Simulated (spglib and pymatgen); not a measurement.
Space group I4/mmm (No. 139); a = b = 4.3826 Å, c = 9.2287 Å, α = β = γ = 90.00°

```
atom  site  symmetry       x       y       z
----  ----  --------  ------  ------  ------
Zr      4d      -4m2  0.0000  0.5000  0.2500
Zr      2b     4/mmm  0.0000  0.0000  0.5000
Cd      2a     4/mmm  0.0000  0.0000  0.0000
```

Task: List all atoms of the conventional cell.

Result: 8 atoms, in fractional coordinates:

```
atom       x       y       z
----  ------  ------  ------
Zr    0.0000  0.5000  0.2500
Zr    0.0000  0.5000  0.7500
Zr    0.5000  0.0000  0.2500
Zr    0.5000  0.0000  0.7500
Zr    0.0000  0.0000  0.5000
Zr    0.5000  0.5000  0.0000
Cd    0.0000  0.0000  0.0000
Cd    0.5000  0.5000  0.5000
```

Structure: Materials Project mp-1188030, relaxed with DFT. Analysis: spglib and pymatgen, 0.01 Å.
